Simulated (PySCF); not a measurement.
Gas-phase reaction: Al(CH3)2Cl + C4H6 (butadiene) ⇌ AlH3 + HCl + 2 C3H4 (propyne)

Energies from PySCF, thermal terms from the rigid-rotor harmonic-oscillator model, ideal gas at 1 bar. † marks an energy on the PBE0/def2-TZVP geometry and frequencies; other levels use their own. 6-31G* has spherical d functions here. All species are closed-shell singlets. B3LYP is the form with VWN-RPA correlation. Methyl groups turn as free rotors in Al(CH3)2Cl. Al(CH3)2Cl, AlH3: computed as isolated molecules; such fragments, hydroxides, amides, oligomers or adducts are transient or little studied in the gas. The harmonic model lacks anharmonicity and excited electronic states, which grow with temperature; levels with a mode under 35 cm⁻¹ are left out. Internal rotation in C4H6 (butadiene) is treated as a harmonic vibration of one conformer, which makes the entropy rough.

ΔH° and ΔS° at 298 K: B3LYP/6-31G* 561 kJ, 269 J/K; B3LYP/def2-TZVP† 531 kJ, 266 J/K; HF/def2-TZVP† 504 kJ, 266 J/K; M06-2X/def2-TZVP† 568 kJ, 266 J/K.

Problem. With the heat capacities included, give log10 K (1 bar) at 500, 600, 800, 1600, 2000 K from B3LYP/6-31G*, B3LYP/def2-TZVP†, HF/def2-TZVP†, M06-2X/def2-TZVP†.

Solution. 
```json
[
 {"T (K)": "500", "B3LYP/6-31G*": "-44.4", "B3LYP/def2-TZVP†": "-41.5", "HF/def2-TZVP†": "-38.7", "M06-2X/def2-TZVP†": "-45.4"},
 {"T (K)": "600", "B3LYP/6-31G*": "-34.6", "B3LYP/def2-TZVP†": "-32.2", "HF/def2-TZVP†": "-29.9", "M06-2X/def2-TZVP†": "-35.4"},
 {"T (K)": "800", "B3LYP/6-31G*": "-22.3", "B3LYP/def2-TZVP†": "-20.6", "HF/def2-TZVP†": "-18.8", "M06-2X/def2-TZVP†": "-23.0"},
 {"T (K)": "1600", "B3LYP/6-31G*": "-4.0", "B3LYP/def2-TZVP†": "-3.3", "HF/def2-TZVP†": "-2.4", "M06-2X/def2-TZVP†": "-4.5"},
 {"T (K)": "2000", "B3LYP/6-31G*": "-0.3", "B3LYP/def2-TZVP†": "0.2", "HF/def2-TZVP†": "0.9", "M06-2X/def2-TZVP†": "-0.8"}
]
```
